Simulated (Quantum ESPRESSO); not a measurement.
```xyz
5
Lattice="4.1435 0.0000 0.0000 0.0000 4.1435 0.0000 0.0000 0.0000 4.1435" Properties=species:S:1:pos:R:3 pbc="T T T"
Ba     2.0717     2.0717     2.0717
Sn     0.0000     0.0000     0.0000
O      0.0000     2.0717     0.0000
O      2.0717     0.0000     0.0000
O      0.0000     0.0000     2.0717
```
Geometry: a computed entry of the Materials Project; it was not checked against measured cells. It is BaSnO3 in Pm-3m. Stability against distortions was not tested.

A lattice sum over point charges, one formal value an element (Ba +2, Sn +4, O -2), with no Sternheimer factor, costs far less than a self-consistent run. Taken along the main axis of each site's self-consistent tensor, it gives:

```
site               V along that axis, point charges (a.u.)
-----------------  ---------------------------------------
O (atoms 3, 4, 5)                                    0.178
```

**Question.** How do the values of a PBE PAW density (pw.x of a modified build of Quantum ESPRESSO, JTH datasets) with the all-electron reconstruction of Petrilli and co-workers compare?

**Answer.** 
```csv
site,"Vzz, PAW (a.u.)",PAW over point charges
O,1.117,6.3
```
  Cores are frozen. Against all-electron runs on small test molecules, this scheme's |Vzz| missed by −2 to +6 % on O.
